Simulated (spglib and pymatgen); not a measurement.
Simulated powder pattern, Cu Kα, λ = 1.54184 Å (kinematic, ideal powder, no thermal factors, no anomalous dispersion; the 14 strongest lines at most, above 1 %, up to 2θ = 90°):

```json
[
 {"2θ (°)": "22.18", "I/Imax (%)": "48"},
 {"2θ (°)": "22.64", "I/Imax (%)": "43"},
 {"2θ (°)": "25.45", "I/Imax (%)": "100"},
 {"2θ (°)": "27.40", "I/Imax (%)": "47"},
 {"2θ (°)": "28.38", "I/Imax (%)": "83"},
 {"2θ (°)": "28.85", "I/Imax (%)": "48"},
 {"2θ (°)": "30.21", "I/Imax (%)": "39"},
 {"2θ (°)": "30.56", "I/Imax (%)": "49"},
 {"2θ (°)": "31.45", "I/Imax (%)": "49"},
 {"2θ (°)": "34.32", "I/Imax (%)": "48"},
 {"2θ (°)": "36.59", "I/Imax (%)": "46"},
 {"2θ (°)": "37.43", "I/Imax (%)": "28"},
 {"2θ (°)": "38.54", "I/Imax (%)": "38"},
 {"2θ (°)": "41.19", "I/Imax (%)": "54"}
]
```

To which candidate does the pattern belong?
(A) Ba2CdS3, Pnma (No. 62), a = 9.0270 Å, b = 4.3833 Å, c = 17.4462 Å, α = β = γ = 90.00°
(B) BaSnS3, Pnma (No. 62), a = 8.6085 Å, b = 3.9602 Å, c = 14.6978 Å, α = β = γ = 90.00°
(C) Ba(CuS)2, Pnma (No. 62), a = 9.2448 Å, b = 4.0398 Å, c = 10.3893 Å, α = β = γ = 90.00°
(D) Yb2CdS4, Fd-3m, origin choice 1 (No. 227), a = b = c = 11.3475 Å, α = β = γ = 90.00°

A, Ba2CdS3, Pnma (No. 62), a = 9.0270 Å, b = 4.3833 Å, c = 17.4462 Å, α = β = γ = 90.00°

Other candidates: BaSnS3, DFT-relaxed, Materials Project mp-1183370; Ba(CuS)2, DFT-relaxed, Materials Project mp-5970; Yb2CdS4, DFT-relaxed, Materials Project mp-2959.

Structure: Materials Project mp-18309, relaxed with DFT. By spglib and pymatgen, symprec 0.01 Å.
